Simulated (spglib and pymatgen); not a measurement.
## Tl2NiF4: a form to analyse

```cif
data_F8Ni2Tl4
_chemical_formula_sum 'Tl4 Ni2 F8'
_space_group_name_H-M_alt 'I4/mmm'
_space_group_IT_number 139
_space_group_name_Hall '-I 4 2'
_cell_length_a 4.05174
_cell_length_b 4.05174
_cell_length_c 13.88668
_cell_angle_alpha 90.000
_cell_angle_beta 90.000
_cell_angle_gamma 90.000
loop_
_atom_site_label
_atom_site_type_symbol
_atom_site_symmetry_multiplicity
_atom_site_Wyckoff_symbol
_atom_site_fract_x
_atom_site_fract_y
_atom_site_fract_z
_atom_site_occupancy
Tl1 Tl 4 e 0.00000 0.00000 0.35042 1
Ni1 Ni 2 a 0.00000 0.00000 0.00000 1
F1 F 4 e 0.00000 0.00000 0.14268 1
F2 F 4 c 0.00000 0.50000 0.00000 1
```

Question: Treat the ions as point charges Tl +1, Ni +2, F -1: what are the Madelung potentials and the lattice sum per formula unit?

Answer: Ewald energy -52.98 eV per Tl2NiF4 (-5112 kJ/mol). Potentials: Tl (4e) -9.03 V, Ni (2a) -22.57 V, F (4e) 10.30 V, F (4c) 11.09 V (zero of potential: the cell average). This is the point-charge term alone, without repulsion, polarisation or covalency.

Structure: Materials Project mp-1206532, relaxed with DFT. Analysis: spglib and pymatgen, 0.01 Å.
